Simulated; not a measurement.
Scan of H2Na, doublet: collinear Na-H-H surface. Scanned: Na-H distance and H-H distance.

Level of theory: CCSD(T) on UHF/def2-TZVP, frozen core.

Energy in eV above the lowest grid point; x is the Na-H distance (Å), y the H-H distance (Å).

```
|@@@@@@@@@@@@@|
|@@@@@@@@@@@@@|
|@@@@@@@@@@@@@|
|@%%##########|
|##*++++++++++|
|*++====------|
|+==---:::::::|
|+=-::::::....|
|=-::.....    |
|-:..         |
|-:..         |
|-:....       |
|=-::.........|
```
Scale: ten equal steps from 0.0 (start of ' ') to 3.0 (end of '@'), in the order ' .:-=+*#%@'; x runs from 1.61 to 5.48, y from 0.630 (bottom) to 2.15 (top).

Values above 3 eV are shown as the top step.

Where are the minima of this surface on the grid?

Points that lie below all their neighbours on the grid: x = 5.48, y = 0.75 on the edge of the grid (0.000 eV).
